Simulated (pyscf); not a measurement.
H₂N–SiH(NH₂)–I (SMILES N[SiH](N)I) + H₂S (SMILES S) -> H₂N–SiH(NH₂)–SH (SMILES N[SiH](N)S) + HI (SMILES I), a four-centre exchange (singlet surface; I–Si, H–S broken, S–Si, H–I formed). Structures and frequencies: ωB97X-D3(BJ)/def2-SVP in PySCF. Energies in kcal/mol from the separated reactants.

Small-basis levels: PySCF, no dispersion term, spherical d functions. 

Question: Quick B3LYP/6-31G*+LANL2DZ single points give ΔE‡ = 22.0 kcal/mol and ΔE = +7.7 kcal/mol. What does ωB97M-D3(BJ)/def2-TZVP give, and how far is the quick result from it?

Answer: ωB97M-D3(BJ)/def2-TZVP gives ΔE‡ = 19.3 kcal/mol and ΔE = +6.2 kcal/mol. B3LYP/6-31G*+LANL2DZ lies 2.7 kcal/mol over it in the barrier and 1.5 kcal/mol over it in the reaction energy, so on this step it holds to within 3.0 kcal/mol. ωB97M-D3(BJ)/def2-TZVP has limits of its own. On the product side the descent ends in a complex, 4.1 kcal/mol under the separated species and 13.9 kcal/mol under the saddle at ωB97X-D3(BJ)/def2-TZVP. One saddle was located; it need not be the lowest between these sides. In the def2 sets elements past Kr carry core potentials, without spin-orbit coupling.
